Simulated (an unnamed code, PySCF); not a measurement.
Breaking a bond: B2, triplet.

- ROCCSD(T) = CCSD(T) on ROHF/cc-pVTZ, frozen core run with the unnamed code
- UKS-B3LYP/6-31G* = unrestricted B3LYP/6-31G*, spherical d run with PySCF
- NEVPT4(SD) = unnamed code with FIC NEVPT4(SD) on CASSCF(6,8)/cc-pVTZ, frozen core
- MRCISD+Q = FIC MRCISD+Q on CASSCF(6,8)/cc-pVTZ, frozen core (unnamed code)

Energies relative to the lowest point of each curve near equilibrium, in kcal/mol:

```
R / Å  ROCCSD(T)  UKS-B3LYP/6-31G*  NEVPT4(SD)
-----  ---------  ----------------  ----------
1.21        99.4              73.2        79.2
1.30        62.0              34.9        39.8
1.36        46.6              19.0        23.0
1.44        34.8               6.4         9.0
1.54        10.4               0.2         1.2
1.55         9.3               0.0         0.8
1.61         4.2               0.1         0.0
1.64         2.5               0.8         0.3
1.73         0.0               4.8         3.2
1.79         0.0               7.6         6.3
```

Q: Estimate the MRCISD+Q values at these points.

A: 1.21: 79.1; 1.30: 39.7; 1.36: 22.9; 1.44: 9.0; 1.54: 1.1; 1.55: 0.8; 1.61: 0.0; 1.64: 0.3; 1.73: 3.2; 1.79: 6.3 (kcal/mol).

The scan ran from 1.21 to 6.50 Å; beyond the distances shown one of the unrestricted levels run for this scan, shown here or not, changes its spin distribution in one step. The T1 diagnostic of CCSD on the restricted reference of ROCCSD(T) exceeds 0.045 at 1.54 to 1.79 Å. The unrestricted determinant behind UKS-B3LYP/6-31G* is spin-contaminated at 1.21 to 1.73 Å (<S²> up to 2.9, against 2.00 for a pure triplet). Also computed but left out beside MRCISD+Q, since their determinant holds another spin at the minimum (<S²> over 0.7 above the pure value): UHF, UCCSD, UCCSD(T), UHF/LANL2DZ, UHF/STO-3G.
